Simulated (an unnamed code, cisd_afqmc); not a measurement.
System: SiF, charge 0, doublet. SiF (SMILES F[Si], doublet).
B3LYP-D3(BJ)/def2-TZVP minimum from the unnamed code:
```xyz
2

Si     0.0000     0.0000    -0.6335
F      0.0000     0.0000     0.9854
```
Charge 0, spin multiplicity 2.

Property: atomisation energy (electronic, to ground-state atoms), in kcal/mol. Open shells are spin-unrestricted; no spin-orbit coupling. Correlated methods leave the cores frozen. Rows without X2C or -DK are non-relativistic. AFQMC is phaseless with a CISD trial state; ± is one standard error, without the phaseless bias. Outlying blocks are dropped, and bars are widened where a walk drifts. Over all cases where full CI ran beside it in this data, AFQMC minus full CI had a median of +0.1 mEh and passed +0.4 mEh in a tenth of the cases. CBS(X,Y): correlation extrapolated as X^-3, Hartree-Fock from the larger set (Q,5: extrapolated as (X+1)exp(-9√X)). A bracket is a step between two methods taken in the basis named. The functionals are non-relativistic, so their misses hold any scalar relativity. '+ core + X2C': CCSD(T) terms for core correlation (cc-pwCVTZ, 1s frozen past Ne) and scalar relativity (cc-pVTZ-DK).

| level | program | atomisation energy (kcal/mol) | difference against the last row |
|---|---|---|---|
| HF/cc-pV(Q+d)Z | unnamed code | 99.2 | -42.9 |
| B3LYP/def2-TZVPD | unnamed code | 140.7 | -1.4 |
| r2SCANh/def2-TZVPD | unnamed code | 138.0 | -4.1 |
| wB97M-V/def2-TZVPD | unnamed code | 142.7 | 0.6 |
| MP2/cc-pV(D+d)Z | unnamed code | 125.9 | -16.2 |
| CCSD/cc-pV(5+d)Z | unnamed code | 137.5 | -4.6 |
| CCSD(T)/CBS(cc-pV(Q+d)Z,cc-pV(5+d)Z) + core + X2C | unnamed code | 142.2 | 0.1 |
| CCSDT(Q)/cc-pV(Q+d)Z | unnamed code | 139.7 | -2.4 |
| AFQMC/CISD/cc-pV(D+d)Z | cisd_afqmc | 119.8 ± 0.3 | -22.3 |
| CCSD(T)/CBS(cc-pV(Q+d)Z,cc-pV(5+d)Z) + [CCSDT(Q) - CCSD(T)]/cc-pV(D+d)Z + core + X2C | unnamed code | 142.5 | 0.4 |
| CCSD(T)/CBS(cc-pV(Q+d)Z,cc-pV(5+d)Z) + [CCSDT(Q) - CCSD(T)]/cc-pV(Q+d)Z + [CCSDTQ - CCSDT(Q)]/cc-pV(D+d)Z + core + X2C | unnamed code | 142.1 | 0.0 |
